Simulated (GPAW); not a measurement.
A computed N K-edge spectrum of one site in a crystal of N, Ti and Zr, with its zero at a photon energy of about 397.5 eV (raw 405.3 eV, less 7.8 eV of added terms; uncertain by a few eV). Method: GPAW, PBE, excited-electron core hole (neutral cell) in a small cell, dipole transitions, broadening that rises with energy.

Energy from the lowest empty level; intensity scaled to a mean of 1 over the first 20 eV:

```
E (eV)  intensity
  -2.0       0.00
  -1.5       0.00
  -1.0       0.01
  -0.5       0.15
   0.0       0.70
   0.5       1.21
   1.0       1.36
   1.5       1.63
   2.0       2.00
   2.5       1.96
   3.0       1.79
   3.5       1.34
   4.0       1.06
   4.5       1.23
   5.0       1.40
   5.5       1.51
   6.0       1.64
   6.5       1.70
   7.0       1.67
   7.5       1.44
   8.0       1.20
   8.5       1.13
   9.0       1.04
   9.5       0.89
  10.0       0.81
  10.5       0.89
  11.0       1.11
  11.5       1.28
  12.0       1.24
  12.5       1.01
  13.0       0.73
  13.5       0.53
  14.0       0.44
  14.5       0.42
  15.0       0.44
  15.5       0.44
  16.0       0.41
  16.5       0.36
  17.0       0.30
  17.5       0.27
  18.0       0.28
  18.5       0.32
  19.0       0.37
  19.5       0.41
  20.0       0.45
  20.5       0.49
  21.0       0.55
  21.5       0.63
  22.0       0.74
  22.5       0.86
  23.0       0.97
  23.5       1.08
  24.0       1.18
  24.5       1.28
  25.0       1.38
  25.5       1.46
  26.0       1.50
  26.5       1.48
  27.0       1.39
  27.5       1.24
  28.0       1.06
  28.5       0.88
  29.0       0.71
  29.5       0.59
```

Question: Which coordination does this site have?

A K edge sees empty p states; the first features are N p mixed into the empty d states of the Ti and Zr neighbours, and the broad ones above probably into the cations' higher empty bands. It is atom 2 of rock-salt (TiN)1-x(ZrN)x, x = 0.875, with 1 Ti at 2.22 Å, 4 Zr at 2.27 Å and 1 Zr at 2.32 Å (distorted octahedral). Its main maxima below 24 eV lie at 2.2 eV (2.03), 6.7 eV (1.71) and 11.7 eV (1.29). A near-edge spectrum doesn't fix the structure by itself; it is matched against candidates. The holes are only 6.4 Å apart, so the shape is probably not converged with cell size; no larger cell was run here.

Measured cost of this study's runs, whether or not they are used above (GPAW, PBE, Zr7TiN8, 16 atoms, k-mesh 4×4×4, cutoff 500 eV), all on 4 MPI ranks of Arm Neoverse V1, shared host:

| run | spectrum's k-mesh | empty bands | core hole | wall time |
| --- | --- | --- | --- | --- |
| SCF | – | – | – | 3.1 min |
| core-level spectrum | 6×6×6 | 137 | XCH | 17 min |

[Banner, clock and machine lines of the logs are left out without a mark of their own.]

[Logs are printed without paths, hosts, clocks, repeated set-up lines and the standing remarks that a program may print on its own settings, such as how far it seeks lower states.]

[Hosts, paths, dates, database ids (printed as entryN), source tags and the programs' standing remarks are cut or masked in the printed files.]

[Lists of maxima count a maximum above −3 eV only where it reaches 4 % of the highest in the window and stands out from its surroundings by 2 % of it (1.5 % where it reaches 55 %); shoulders and weaker maxima are passed over, and of the rest the first, up to two pre-edge ones and the few strongest are named.]
